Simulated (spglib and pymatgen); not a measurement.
```cif
data_Ba4Cd2Ge4O14
_chemical_formula_sum 'Ba4 Cd2 Ge4 O14'
_space_group_name_H-M_alt 'P-421m'
_space_group_IT_number 113
_space_group_name_Hall 'P -4 2ab'
_cell_length_a 8.69067
_cell_length_b 8.69067
_cell_length_c 5.55831
_cell_angle_alpha 90.000
_cell_angle_beta 90.000
_cell_angle_gamma 90.000
loop_
_atom_site_label
_atom_site_type_symbol
_atom_site_symmetry_multiplicity
_atom_site_Wyckoff_symbol
_atom_site_fract_x
_atom_site_fract_y
_atom_site_fract_z
_atom_site_occupancy
Ba1 Ba 4 e 0.16511 0.33489 0.50707 1
Cd1 Cd 2 a 0.00000 0.00000 0.00000 1
Ge1 Ge 4 e 0.13722 0.63722 0.05267 1
O1 O 2 c 0.00000 0.50000 0.16487 1
O2 O 4 e 0.36026 0.13974 0.25808 1
O3 O 8 f 0.19688 0.07690 0.79085 1
```

Problem. List the strongest reflections for Fe Kα radiation (λ = 1.93735 Å).

Solution. Simulated powder pattern, Fe Kα, λ = 1.93735 Å (kinematic, ideal powder, no thermal factors, no anomalous dispersion; the 30 strongest lines at most, above 1 %, up to 2θ = 90°):

| 2θ (°) | I/Imax (%) | hkl |
|---|---|---|
| 27.18 | 17 | (111) |
| 32.87 | 33 | (201) |
| 35.41 | 100 | (211) |
| 36.75 | 6.7 | (220) |
| 40.80 | 14 | (002) |
| 41.28 | 34 | (310) |
| 42.93 | 3.0 | (102) |
| 50.74 | 8.4 | (212) |
| 52.95 | 3.0 | (400) |
| 54.72 | 5.7 | (410) |
| 56.07 | 6.0 | (222) |
| 56.44 | 6.6 | (330) |
| 58.88 | 12 | (411) |
| 59.43 | 26 | (312) |
| 59.80 | 6.8 | (420) |
| 60.53 | 8.3 | (331) |
| 66.20 | 2.8 | (113) |
| 69.27 | 4.5 | (203)+(510) |
| 70.45 | 3.3 | (412) |
| 70.79 | 9.5 | (213) |
| 71.95 | 2.9 | (332) |
| 72.95 | 6.0 | (511) |
| 74.93 | 4.0 | (422) |
| 75.25 | 2.7 | (223) |
| 77.37 | 13 | (521) |
| 78.18 | 4.3 | (440)+(313) |
| 83.94 | 5.1 | (600) |
| 88.23 | 5.6 | (413) |
| 88.39 | 2.3 | (004) |
| 89.65 | 4.8 | (333)+(620) |

Coordinates from mp-1214739 of the Materials Project (computed, not measured). By spglib and pymatgen, symprec 0.01 Å.
